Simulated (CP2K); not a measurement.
```xyz
4
Lattice="6.3932 0.0000 0.0000 5.3276 3.5340 0.0000 5.3276 1.6063 3.1478" Properties=species:S:1:pos:R:3 pbc="T T T"
Mn    -0.0155    -0.0096     0.0410
Mn     8.4701     2.6201     1.5748
S      4.2961     1.2878     0.7827
S     12.8219     3.8121     2.3231
```
Moments meant for the start (each program seeds them in its own way; μB, in the order of the atoms Mn Mn S S): 5.0 -5.0 0.0 0.0.

Computed with CP2K 2026.2 with PBE, GPW, DZVP-MOLOPT-SR-GTH basis, GTH-PBE potentials (GTH_POTENTIALS).

The set-up and first iterations of a CP2K log for MnS (P1, 4 atoms in the cell):

```
 GLOBAL| Method name                                                        CP2K
 GLOBAL| Project name                                                       calc
 GLOBAL| Run type                                                   ENERGY_FORCE

 TOTAL NUMBERS AND MAXIMUM NUMBERS

  Total number of            - Atomic kinds:                                   3
                             - Atoms:                                          4
                             - Shell sets:                                     4
                             - Shells:                                        26
                             - Primitive Cartesian functions:                 20
                             - Cartesian basis functions:                     90
                             - Spherical basis functions:                     78

  Maximum angular momentum of- Orbital basis functions:                        3
   [... lines left out ...]
                        level_shift [a.u.]:                             0.000000
                        added MOs                                         8    8
                        Mixing method:                            BROYDEN_MIXING
                                                charge density mixing in g-space
                        Smear method:                                FERMI_DIRAC
                        Electronic temperature [K]:                        232.1
                        Electronic temperature [a.u.]:                  7.35E-04
                        Accuracy threshold:                             1.00E-10
                        No outer SCF

 Extrapolation method: initial_guess

 Spin 1

 Number of electrons:                                                         21
 Number of occupied orbitals:                                                 21
 Number of molecular orbitals:                                                29

 Spin 2

 Number of electrons:                                                         21
 Number of occupied orbitals:                                                 21
 Number of molecular orbitals:                                                29

 Number of orbital functions:                                                 78
 Number of independent orbital functions:                                     78
 SCF WAVEFUNCTION OPTIMIZATION

  Step     Update method      Time    Convergence         Total energy    Change
     1 NoMix/Diag. 0.30E+00      -     0.90551049      -228.9993880283 -2.29E+02
     2 Broy./Diag. 0.30E+00      -     0.01235456      -227.6352367030  1.36E+00
     3 Broy./Diag. 0.30E+00      -     0.03997141      -228.4253417277 -7.90E-01
     4 Broy./Diag. 0.30E+00      -     0.01202513      -228.9184432053 -4.93E-01
     5 Broy./Diag. 0.30E+00      -     0.00574987      -228.7179290956  2.01E-01
     6 Broy./Diag. 0.30E+00      -     0.00168828      -228.8281008716 -1.10E-01
```

Problem. How does the run end?

Solution. The run converged in 35 iterations. Its thresholds were met; that alone does not show that basis and mesh suffice. It ends on: free energy E − TS -6224.4092 eV; top of the valence band (on the code's own zero) 7.73 eV; gap on the k-point mesh 1.13 eV; pressure -3.20 GPa; largest force (vector length) 0.266 eV/Å; size of the cell's spin moment 0.00 μB; site moments (μB, in the program's spheres or projections) Mn 4.59, Mn -4.59, S 0.01, S -0.01. The log goes on:

```
   [... 25 lines left out ...]
    32 Broy./Diag. 0.30E+00      -     0.00000263      -228.7428608113 -2.42E-04
    33 Broy./Diag. 0.30E+00      -     0.00000120      -228.7428806575 -1.98E-05
    34 Broy./Diag. 0.30E+00      -     0.00000123      -228.7428831316 -2.47E-06
    35 Broy./Diag. 0.30E+00      -     0.00000050      -228.7428181549  6.50E-05
  *** SCF run converged in    35 steps ***

  Overlap energy of the core charge distribution:               0.00000000000000
  Self energy of the core charge distribution:               -396.14720660848337
  Core Hamiltonian energy:                                    107.58463458792939
  Hartree energy:                                              87.78959650364914
  Exchange-correlation energy:                                -27.96984263799893
  Electronic entropic energy:                                  -0.00000000000015
  Fermi energy:                                                 0.29971171926446

  Total energy:                                              -228.74281815490394
  Total energy (extrapolated to T->0):                       -228.74281815490386

  Integrated spin density:                                          0.0000000001
  Integrated absolute spin density:                                 9.1040554474

   [... lines left out ...]
 FORCES| Total atomic force                                       5.81202370E-06

 STRESS| Analytical stress tensor [bar]
 STRESS|                        x                   y                   z
 STRESS|      x       -3.45115404867E+04  -5.85074860348E+03  -3.75031616301E+03
 STRESS|      y       -5.85074860348E+03  -3.02160428615E+04   9.67700602674E+02
 STRESS|      z       -3.75031616301E+03   9.67700602674E+02  -3.11624717138E+04
 STRESS| 1/3 Trace                                            -3.19633516873E+04
```

For comparison: a first run was changed to give this one (atoms moved at random), and from it to this one the free energy rises by 4.1 meV/atom, the pressure goes from -3.46 to -3.20 GPa, the largest force goes from 0.000 to 0.266 eV/Å and the gap on the mesh goes from 1.180 to 1.131 eV.

The starting cell has typed, rounded lattice constants, without a prior relaxation at this level. For this run, on top of that: atoms moved at random. The magnetic order is the one reached from the typed start; others were not searched systematically. Values carry the incompleteness of an atom-centred basis. With a pressure of about -3 GPa the cell is away from its equilibrium volume at this level.

The run was DFT PBE, GPW, DZVP-MOLOPT-SR-GTH basis, GTH-PBE potentials (GTH_POTENTIALS). Main settings of its input:

| setting | value |
|---|---|
| UKS | T |
| CUTOFF | 600 Ry |
| REL_CUTOFF | 40 Ry |
| SMEAR/METHOD | FERMI_DIRAC |
| ELECTRONIC_TEMPERATURE | 232.09 K |
| KPOINTS/SCHEME | MONKHORST-PACK 4 4 4 |
| GAMMA_CENTERED | T |
| XC_FUNCTIONAL | PBE |
| Mn1/BASIS_SET | DZVP-MOLOPT-SR-GTH |
| Mn1/POTENTIAL | GTH-PBE-q15 |
| Mn2/BASIS_SET | DZVP-MOLOPT-SR-GTH |
| Mn2/POTENTIAL | GTH-PBE-q15 |
